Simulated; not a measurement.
This concerns the energy of the reaction as written. Reaction: C (graphite) + 2 W (bcc) → cell A. The sign is products less reactants.

Cell A: a sheet of composition W2C, 3 atoms, hexagonal cell of 2.85 Å (7.1 Å²), symmetry P-3m1 within 0.02 Å, 2.7 Å thick under 16 Å of vacuum, in-plane vectors relaxed; planes from bottom to top: W | C | W; a model cell; spin state with PBE: run without spin, k-point mesh 12×12×1.
```
CELL_PARAMETERS angstrom
      2.85458     0.00000     0.00000
     -1.42729     2.47213     0.00000
      0.00000     0.00000    18.52879
ATOMIC_POSITIONS crystal
  W  0.33333 0.66667 0.57198
  C  0.00000 0.00000 0.50000
  W  0.66667 0.33333 0.42802
```

Reference: C (graphite, P6₃/mmc), 4 atoms in the cell, k-point mesh 18×18×6 on the run's own vectors. Conventional cell: a = b = 2.465 Å, c = 6.742 Å, α = β = 90.00°, γ = 120.00°.

Reference: W (bcc, Im-3m), 1 atom in the cell; spin state with PBE: run without spin, k-point mesh 26×26×26 on the run's own vectors. Conventional cell: a = 3.159 Å, b = 3.159 Å, c = 3.159 Å, α = 90.00°, β = 90.00°, γ = 90.00°.

Computed with an electronic-structure code (plane waves, PAW), the program's default PAW set, cutoff 420 eV, 500 eV for r2SCAN. The structures are at rest with PBE+D3(BJ); other levels are single points on them. Neutral cells; Fermi-Dirac smearing of at most 0.10 eV in the solids, energies taken to zero width. The lattices are those relaxed with PBE+D3(BJ), so at other levels the solids can be strained, which adds to the spread. A dispersion term (D3(BJ), or D4 for r2SCAN) was computed beside these levels and is taken off wherever the name lacks it. No zero-point or thermal terms. The runs are scalar-relativistic, without spin-orbit coupling. Cell A has symmetry P-3m1 within 0.02 Å and got no random move, so less symmetric positions, which may lie lower, weren't tried.

Estimate the value that r2SCAN+D4 returns for this input.

3.45 eV, for C (graphite) + 2 W (bcc) → cell A.

List the value at the remaining levels and say how far they part.


```tsv
Level	value (eV)	less r2SCAN+D4
PBE	3.04	-0.41
PBE+D3(BJ)	3.66	0.21
r2SCAN	3.24	-0.21
```

The levels shown span 0.62 eV, from PBE (3.04) to PBE+D3(BJ) (3.66).

The program is a quantum-chemistry and plane-wave code.
